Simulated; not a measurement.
**Converging the k-point mesh: InAs (Fm-3m, 2 atoms in the cell)**

```xyz
2
Lattice="0.0000 2.8917 2.8917 2.8917 0.0000 2.8917 2.8917 2.8917 0.0000" Properties=species:S:1:pos:R:3 pbc="T T T"
In     2.8917     2.8917     2.8917
As     0.0000     0.0000     0.0000
```

Level of theory: LDA (PW92), default PAW files made with PBE (plane waves).

Base settings: basis.ecutwfc = 30.9 Ry; kpoints.mp_grid.grid = 10 10 10; hamiltonian.xc = lda; hamiltonian.pseudopotentials = {kind: paw} (the program's default PAW files); scf.occupations.method = gaussian; scf.occupations.width = 0.0073 Ry.

The second cell is the first with its lattice scaled by 0.98.

Only quantities that move along the ladder and can be compared are tabulated.

The count of work is k-points × plane waves × bands × iterations; it is no time. 

The starting cell comes from a database of computed structures (which also holds hypothetical and non-ambient phases and stackings), without a prior relaxation at this level. Its lattice was rescaled by up to half a per cent. In the base run, with a pressure of about -6 GPa the cell is away from its equilibrium volume at this level. The program's pressure includes its estimate of the finite-basis (Pulay) stress. The run gives no clean gap (levels at the Fermi energy touch, overlap or are partly filled at this smearing), which alone does not show that the compound is a metal.

| kpoints.mp_grid.grid | free energy less the last step's (meV/atom) | energy of the compressed cell less the first (meV/atom) | pressure (GPa) | count of work / last |
|---|---|---|---|---|
| 2 2 2 | 692.24 | 65.55 | 4.86 | 0.0038 |
| 3 3 3 | 285.42 | -12.40 | -3.19 | 0.0038 |
| 4 4 4 | 172.26 | -29.43 | -4.87 | 0.0076 |
| 5 5 5 | 13.45 | -36.92 | -5.77 | 0.0096 |
| 6 6 6 | -12.84 | -37.87 | -5.86 | 0.015 |
| 7 7 7 | -6.59 | -39.20 | -5.98 | 0.019 |
| 8 8 8 | 1.62 | -37.50 | -5.80 | 0.028 |
| 9 9 9 | -7.64 | -39.19 | -5.98 | 0.033 |
| 10 10 10 | -8.19 | -39.04 | -5.97 | 0.052 |
| 12 12 12 | 2.09 | -37.73 | -5.81 | 0.080 |
| 13 13 13 | 0.19 | -38.34 | -5.89 | 0.094 |
| 14 14 14 | 0.19 | -38.62 | -5.92 | 0.12 |
| 17 17 17 | 0.84 | -38.19 | -5.87 | 0.18 |
| 19 19 19 | -0.01 | -38.08 | -5.85 | 0.25 |
| 21 21 21 | 0.13 | -38.20 | -5.86 | 0.32 |
| 24 24 24 | -0.25 | -38.13 | -5.86 | 0.46 |
| 26 26 26 | 0.23 | -38.22 | -5.86 | 0.57 |
| 29 29 29 | 0.07 | -38.17 | -5.86 | 0.76 |
| 32 32 32 | 0.00 | -38.20 | -5.86 | 1.0 |

Coarsest kpoints.mp_grid.grid that holds the free energy within 0.5 meV/atom of the last step, with all finer ones: 19 19 19, at 0.25 of the last step's count of work; the step before is off by 0.84 meV/atom.

Coarsest kpoints.mp_grid.grid that holds the pressure within 0.2 GPa of the last step, with all finer ones: 5 5 5, at 0.0096 of the last step's count of work; the step before is off by 0.99 GPa.

Coarsest kpoints.mp_grid.grid that holds the energy of the compressed cell less the first within 0.2 meV/atom of the last step, with all finer ones: 17 17 17, at 0.18 of the last step's count of work; the step before is off by 0.42 meV/atom.

The energy difference between the two cells stays within 1 meV/atom of the last step's from 6 6 6 on, the total only from 13 13 13 on: much of the error is common to both cells and cancels.

Two neighbours can agree and both be off: 9 9 9 and 10 10 10 differ by 0.55 meV/atom in the free energy, yet lie about 8.2 meV/atom from the last step.

Keys are those of the program.
